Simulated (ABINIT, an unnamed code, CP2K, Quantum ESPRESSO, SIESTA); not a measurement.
Code comparison for LaPdO4 (P1, 6 atoms in the cell)

Self-consistent single point.

```
LaPdO4
1.0
    1.92884     1.11362     6.00427
   -1.92884     1.11362     6.00427
    0.00000    -2.22723     6.00427
La Pd O
1 1 4
Direct
  0.99996   0.99892   0.99809
  0.47987   0.52028   0.50575
  0.59930   0.62371   0.60976
  0.40435   0.37298   0.39104
  0.14275   0.17442   0.14603
  0.87378   0.80970   0.84933
```

All programs got the same cell, k-point mesh and kind of occupations (in the unnamed code's words: kpoints.mp_grid.grid = 5 5 5; scf.occupations.method = gaussian; scf.occupations.width = 0.272 eV); potentials, basis and cutoffs are each program's usual ones.

| code | model | pressure (GPa) | largest force (eV/Å) | cutoff |
|---|---|---|---|---|
| SIESTA | GGA PBEsol, numerical atomic orbitals TZP, PseudoDojo PBEsol standard norm-conserving potentials (rewritten from UPF to PSML) | -4.03 | 1.753 | grid 350 Ry |
| CP2K | PBEsol, GPW, DZVP-MOLOPT-SR-GTH basis, GTH-PBE potentials (GTH_POTENTIALS) | -4.04 | – | grid 500 Ry |
| unnamed code | PBEsol, PAW files made with PBE | -6.81 | 1.695 | 420 eV |
| Quantum ESPRESSO | PBEsol, GBRV 1.5 ultrasoft (PBESOL) pseudopotentials | -5.34 | 1.762 | 40 Ry |
| ABINIT | PBEsol, PAW (JTH v2.0 PBE PAW, files made for PBE) | -6.71 | 1.669 | 26 Ha |

Size of the force on each atom (eV/Å): Sizes of forces hide their directions.

```
code                La1    Pd2     O3     O4     O5     O6
----------------  -----  -----  -----  -----  -----  -----
SIESTA            0.371  1.753  0.473  0.715  0.308  0.840
unnamed           0.372  1.695  0.380  0.611  0.380  0.800
Quantum ESPRESSO  0.374  1.762  0.519  0.593  0.372  0.865
ABINIT            0.377  1.669  0.292  0.654  0.392  0.764
```

A dash marks a value that a program does not give, or that is left out as unsure.

The spread over the programs that give each value: pressure within 2.78 GPa; largest force within 0.093 eV/Å.

The starting cell comes from a database of computed structures (which also holds hypothetical and non-ambient phases and stackings), without a prior relaxation at this level. Its atoms were displaced at random from the sites of space group no. 166. On the unnamed code's run: Spin polarisation is off; with an odd number of electrons in the cell that forces a metal, and a magnetic state may lie lower. In the base run, with a pressure of about -6 GPa the cell is away from its equilibrium volume at this level. In the base run, forces exceed 1 eV/Å.

Why do the programs differ, and what cannot be compared?

Differences of this kind can come from the potentials, where these differ, and from what each basis and cutoff leave unconverged. The valence holds different numbers of electrons (SIESTA 53, CP2K 53, the unnamed code 53, Quantum ESPRESSO 51, ABINIT 53). The zero of total energies and Fermi levels follows the potentials and each program's conventions, so they are not compared here. SIESTA and CP2K use small atom-centred bases, whose incompleteness enters pressures, forces and empty levels differently from a plane-wave cutoff. The unnamed code's pressure is given at a fixed set of plane waves, as the other plane-wave codes print theirs; with its correction for the finite basis it is -6.41 GPa (the shift of 0.40 GPa shows how far the cutoff is from converged). In the pressure, SIESTA (by 2.68), CP2K (by 2.67) and Quantum ESPRESSO (by 1.37) lie more than 1 GPa from the median of the plane-wave programs.

Left out of this page: FLEUR (stopped by limits of time or memory).

Keys are those of the unnamed code.
